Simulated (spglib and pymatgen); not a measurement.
**InSbO4 in P2₁/c**

Space group P2₁/c (No. 14); a = 7.522 Å, b = 5.245 Å, c = 7.433 Å, α = 90.00°, β = 100.84°, γ = 90.00°

```csv
atom,site,symmetry,x,y,z
In,4e,1,0.1583,0.2582,0.3587
Sb,4e,1,0.6686,0.2527,0.3141
O,4e,1,0.1928,0.4460,0.1038
O,4e,1,0.1005,0.9314,0.1858
O,4e,1,0.6775,0.1046,0.0635
O,4e,1,0.4334,0.0783,0.3062
```

Task: How many optical modes are there at Γ, of which symmetry, and which show in IR and Raman spectra?

Result: Point group 2/m, 24 atoms in the primitive cell, 72 modes. Γ = 18Ag + 18Bg + 18Au + 18Bu. Acoustic: Au + 2Bu. IR active: 17Au + 16Bu. Raman active: 18Ag + 18Bg. Silent: none. (Labels as in phonopy's character tables, standard setting.)

Task: State what symmetry allows for the dielectric, piezoelectric and elastic tensors.

Result: 
```
Quantity                                                                                                    Result
------------------------  ----------------------------------------------------------------------------------------
Point group                                                                                                    2/m
Centre of inversion                                                                                            yes
Chiral (Sohncke) group                                                                                          no
Spontaneous polarisation                                                                                 forbidden
Dielectric tensor                                                       4 independent; non-zero ε11, ε22, ε33, ε13
Piezoelectric tensor                                                                                      all zero
Elastic tensor            13 independent; non-zero C11, C12, C13, C15, C22, C23, C25, C33, C35, C44, C46, C55, C66
```

(Cartesian frame: b along y, a along x; Voigt indices.)

The structure is the DFT-relaxed one (GGA, GGA+U or r2SCAN) of Materials Project entry mp-1212067. Worked out with spglib and pymatgen to 0.01 Å.
